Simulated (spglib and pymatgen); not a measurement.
Rb$_{3}$TiF$_{6}$ in I4/mmm

Space group I4/mmm (No. 139); a = b = 6.5098 Å, c = 9.0559 Å, α = β = γ = 90.00°

```tsv
atom	site	symmetry	x	y	z
Rb	4d	-4m2	0.0000	0.5000	0.2500
Rb	2b	4/mmm	0.0000	0.0000	0.5000
Ti	2a	4/mmm	0.0000	0.0000	0.0000
F	8h	m.2m	0.2172	0.2172	0.0000
F	4e	4mm	0.0000	0.0000	0.2127
```

Task: What layers does a cut along (101) meet, and what is the surface unit cell?

Result: Surface mesh 6.457 Å × 6.457 Å, angle 119.5°, area 36.30 Å². The stacking repeats (up to a lateral shift) every 5.286 Å. Layers (atoms within 0.1 Å grouped), per mesh:

```tsv
layer	height (Å)	atoms	gap to next (Å)
1	0.00	Rb	0.18
2	0.18	F3	1.14
3	1.32	Ti	1.14
4	2.46	F3	0.18
5	2.64	Rb	1.32
6	3.96	Rb	1.32
```

Structure: Materials Project mp-1113820, relaxed with DFT. (spglib and pymatgen; tolerance 0.01 Å.)
